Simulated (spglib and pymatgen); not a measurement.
**GdRh5: one structure**

```
CELL_PARAMETERS angstrom
      5.26490     0.00000     0.00000
     -2.63245     4.55954     0.00000
      0.00000     0.00000     4.33309
ATOMIC_POSITIONS crystal
  Gd 0.00000 0.00000 0.00000
  Rh 0.00000 0.50000 0.50000
  Rh 0.50000 0.00000 0.50000
  Rh 0.50000 0.50000 0.50000
  Rh 0.33333 0.66667 0.00000
  Rh 0.66667 0.33333 0.00000
```

Q: Give the reciprocal lattice vectors (with 2π) and the volume of the Brillouin zone.

A: rows in 1/Å:
```
1.1934  0.6890  0.0000
0.0000  1.3780  0.0000
0.0000  0.0000  1.4500
```

Zone volume 2.385 Å⁻³.

Q: How many irreducible k-points remain of a Γ-centred 5×5×5 mesh, with time reversal?

A: 15 of 125.

The structure is the DFT-relaxed one (GGA, GGA+U or r2SCAN) of Materials Project entry mp-571283. By spglib and pymatgen, symprec 0.01 Å.
